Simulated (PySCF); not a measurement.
CH5AlAsFO, SMILES [Al]([O]C)([AsH2])[F]. Atoms are numbered in the order given.

```xyz
10

Al    -0.1826     0.5671    -0.3864
As     0.5579    -0.7984     1.4708
H     -0.6005    -1.7695     1.1688
H     -0.3279     0.0410     2.4129
F     -0.2902     2.2409    -0.2535
O     -0.5083    -0.1792    -1.8822
C     -0.8990     0.1883    -3.1801
H     -0.1439    -0.1532    -3.9232
H     -1.8661    -0.2943    -3.4467
H     -1.0235     1.2883    -3.3047
```

Geometry optimised at PBE-D3(BJ)/def2-SVP. The structure was generated by enumeration; whether it is a known compound was not checked. Other conformers were not sampled.

Level of theory: PBE-D3(BJ)/def2-SVP run with PySCF.

Frequencies are harmonic and unscaled.

Computed vibrational spectrum:
```tsv
mode	ν (cm⁻¹)	IR (km/mol)	moving atoms (share of kinetic energy)
1	62	0.6	H 78 %
2	69	0.0	H 91 %
3	80	4.3	H 38 %, C 27 %, F 14 %, Al 10 %
4	92	1.0	O 39 %, H 24 %, C 19 %, Al 13 %
5	125	8.6	F 45 %, O 15 %, C 13 %, H 11 %, Al 10 %
6	204	26.7	Al 33 %, O 26 %, As 16 %, F 15 %
7	212	23.8	O 26 %, Al 25 %, As 18 %, F 17 %, H 9 %
8	352	38.1	Al 38 %, O 28 %, F 19 %, As 11 %
9	508	6.5	H 89 %
10	561	1.3	H 95 %
11	692	66.4	Al 45 %, C 19 %, O 17 %, F 12 %
12	852	94.7	Al 48 %, F 43 %
13	953	16.9	H 99 %
14	1139	53.1	H 68 %, C 22 %, O 10 %
15	1144	0.1	H 76 %, C 19 %
16	1202	356.4	O 54 %, C 32 %, H 9 %
17	1422	1.7	H 97 %
18	1424	2.3	H 95 %
19	1431	24.8	H 89 %, C 9 %
20	2120	53.9	H 99 %
21	2138	67.7	H 99 %
22	2919	118.0	H 98 %
23	2998	38.3	H 90 %, C 10 %
24	3002	35.2	H 90 %, C 10 %
```
